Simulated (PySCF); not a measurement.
Gas-phase reaction: 3 HSiNH2 + 2 N2 + 5 NH3 = 3 Si(NH2)4

Energies from PySCF, thermal terms from the rigid-rotor harmonic-oscillator model, ideal gas at 1 bar. † marks an energy on the PBE0/def2-TZVP geometry and frequencies; other levels use their own. MP2 freezes the core. All species are closed-shell singlets. B3LYP is the form with VWN-RPA correlation. HSiNH2, Si(NH2)4: computed as isolated molecules; such fragments, hydroxides, amides, oligomers or adducts are transient or little studied in the gas. MP2 isn't extrapolated to the basis-set limit; its ΔH°(298 K) is -1052.9 kJ in def2-SVP and -1258.5 kJ in def2-TZVPP. The harmonic model lacks anharmonicity and excited electronic states, which grow with temperature; levels with a mode under 35 cm⁻¹ are left out. Internal rotation in HSiNH2, Si(NH2)4 is treated as a harmonic vibration of one conformer, which makes the entropy rough.

ΔH° and ΔS° at 298 K: B3LYP/def2-TZVP† -1105 kJ, -1073 J/K; BLYP/def2-TZVP† -974 kJ, -1073 J/K; HF/def2-TZVP† -1084 kJ, -1073 J/K; MP2/def2-TZVPP† -1258 kJ, -1073 J/K; PBE/def2-SVP -1084 kJ, -1060 J/K; r2SCAN/def2-TZVP† -1298 kJ, -1073 J/K.

### Question
With the heat capacities included, give log10 K (1 bar) at 500, 600, 800, 1800, 2000 K from B3LYP/def2-TZVP†, BLYP/def2-TZVP†, HF/def2-TZVP†, MP2/def2-TZVPP†, PBE/def2-SVP, r2SCAN/def2-TZVP†.

### Answer
| T (K) | B3LYP/def2-TZVP† | BLYP/def2-TZVP† | HF/def2-TZVP† | MP2/def2-TZVPP† | PBE/def2-SVP | r2SCAN/def2-TZVP† |
|---|---|---|---|---|---|---|
| 500 | 59.7 | 46.1 | 57.6 | 75.8 | 58.3 | 79.9 |
| 600 | 40.8 | 29.4 | 39.0 | 54.2 | 39.8 | 57.6 |
| 800 | 17.5 | 8.9 | 16.1 | 27.5 | 16.9 | 30.1 |
| 1800 | -19.7 | -23.5 | -20.3 | -15.2 | -19.4 | -14.1 |
| 2000 | -22.4 | -25.8 | -23.0 | -18.4 | -22.1 | -17.4 |
